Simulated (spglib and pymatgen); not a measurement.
## Ce₃IrI₃: one structure

Space group I4₁32 (No. 214); a = 12.480 Å, b = 12.480 Å, c = 12.480 Å, α = 90.00°, β = 90.00°, γ = 90.00°

```
atom  site  symmetry       x       y       z
----  ----  --------  ------  ------  ------
Ce     24g       ..2  0.1024  0.3524  0.1250
Ir      8a       .32  0.1250  0.1250  0.1250
I      24h       ..2  0.1150  0.1350  0.6250
```

Question: Which reflections appear in the electron diffraction pattern down [112]?

Answer: one of each Friedel pair, out to 0.45 1/Å (kinematic intensities, thin crystal, no double diffraction; above 0.5 % of the strongest):

| hkl | g (1/Å) | d (Å) | I (%) |
|---|---|---|---|
| 1 -1 0 | 0.113 | 8.825 | 7.9 |
| 2 2 -2 | 0.278 | 3.603 | 2.8 |
| 3 1 -2 | 0.300 | 3.335 | 3.9 |
| 1 3 -2 | 0.300 | 3.335 | 3.9 |
| 5 -1 -2 | 0.439 | 2.279 | 1.6 |
| 1 -5 2 | 0.439 | 2.279 | 1.6 |
| 4 -4 0 | 0.453 | 2.206 | 100 |

Structure: Materials Project mp-1192762, relaxed with DFT. (spglib and pymatgen; tolerance 0.01 Å.)
